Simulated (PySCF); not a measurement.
Gas-phase reaction: SnH4 + C6H6 → SnH2 + 2 C3H4 (allene)

Energies from PySCF, thermal terms from the rigid-rotor harmonic-oscillator model, ideal gas at 1 bar. † marks an energy on the PBE0/def2-TZVP geometry and frequencies. CCSD(T) freezes the core. All species are closed-shell singlets. B3LYP is the form with VWN-RPA correlation. Sn: scalar-relativistic def2 core potential, no spin-orbit coupling. SnH2: computed as isolated molecules; such fragments, hydroxides, amides, oligomers or adducts are transient or little studied in the gas. CCSD(T) isn't extrapolated to the basis-set limit. The harmonic model lacks anharmonicity and excited electronic states, which grow with temperature; levels with a mode under 35 cm⁻¹ are left out.

ΔH° and ΔS° at 298 K: B3LYP/def2-TZVP† 333 kJ, 218 J/K; BLYP/def2-TZVP† 295 kJ, 218 J/K; CCSD(T)/def2-SVP† 395 kJ, 218 J/K.

Task: With the heat capacities included, give log10 K (1 bar) at 500, 600, 1200, 1400, 2000 K from B3LYP/def2-TZVP†, BLYP/def2-TZVP†, CCSD(T)/def2-SVP†.

Result: 
| T (K) | B3LYP/def2-TZVP† | BLYP/def2-TZVP† | CCSD(T)/def2-SVP† |
|---|---|---|---|
| 500 | -23.3 | -19.3 | -29.8 |
| 600 | -17.5 | -14.2 | -22.9 |
| 1200 | -3.0 | -1.4 | -5.7 |
| 1400 | -1.0 | 0.4 | -3.3 |
| 2000 | 2.6 | 3.6 | 1.0 |
